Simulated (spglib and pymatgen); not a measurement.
Space group P-6m2 (No. 187); a = b = 4.4030 Å, c = 3.5103 Å, α = β = 90.00°, γ = 120.00°

| atom | site | symmetry | x | y | z |
|---|---|---|---|---|---|
| Er | 1a | -6m2 | 0.0000 | 0.0000 | 0.0000 |
| Al | 1d | -6m2 | 0.3333 | 0.6667 | 0.5000 |
| Ga | 1f | -6m2 | 0.6667 | 0.3333 | 0.5000 |

In a 2×2×2 supercell of the conventional cell, repeated periodically, the Er atom at (0.0000, 0.0000, 0.0000) of the first cell is removed; no atom relaxes.

**Question.** Which space group has the crystal after this change?

**Answer.** Hexagonal, point group -6m2 (order 12, from 12), Pearson symbol hP23. Geometry alone; nothing is said of energy. Sites in one of the equivalent settings:

Space group P-6m2 (No. 187); a = b = 8.8061 Å, c = 7.0206 Å, α = β = 90.00°, γ = 120.00°

```json
[
 {"atom": "Er", "site": "1b", "symmetry": "-6m2", "x": "0.0000", "y": "0.0000", "z": "0.5000"},
 {"atom": "Er", "site": "3j", "symmetry": "mm2", "x": "0.0000", "y": "0.5000", "z": "0.0000"},
 {"atom": "Er", "site": "3k", "symmetry": "mm2", "x": "0.5000", "y": "0.5000", "z": "0.5000"},
 {"atom": "Al", "site": "6n", "symmetry": ".m.", "x": "0.1667", "y": "0.3333", "z": "0.2500"},
 {"atom": "Al", "site": "2i", "symmetry": "3m.", "x": "0.6667", "y": "0.3333", "z": "0.2500"},
 {"atom": "Ga", "site": "6n", "symmetry": ".m.", "x": "0.3333", "y": "0.1667", "z": "0.2500"},
 {"atom": "Ga", "site": "2h", "symmetry": "3m.", "x": "0.3333", "y": "0.6667", "z": "0.2500"}
]
```

The structure is the DFT-relaxed one (GGA, GGA+U or r2SCAN) of Materials Project entry mp-1225490. Worked out with spglib and pymatgen to 0.01 Å.
